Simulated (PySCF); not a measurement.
Gas-phase reaction: 2 C₄H₆ (butadiene) + 4 CH₃ = 3 C₄H₈ (isobutene)

Method: PySCF energies (xtb for GFN2) plus ideal-gas RRHO corrections (1 bar). The comparison is the NASA 1993 polynomial table, which mixes measured and estimated data. † marks an energy on the PBE0/def2-TZVP geometry and frequencies; other levels use their own. 6-31G* has spherical d functions here. Open shells (unrestricted): CH₃ (multiplicity 2); the rest are closed-shell singlets. GFN2 has no spin-polarisation term.

Levels: a) ωB97M-V/def2-TZVP†; b) GFN2-xTB; c) HF/6-31G*; d) BLYP/def2-TZVP†; e) r2SCAN/def2-TZVP†.

Question: Order the levels by the distance of their ΔH°(298 K) from the table for this reaction, closest first.

Answer: a (-17 kJ), e (+70 kJ), d (+110 kJ), c (+265 kJ), b (-337 kJ)

The table gives -859 kJ. The order holds for this reaction alone, and for the 1993 entries, some of which have been revised since.
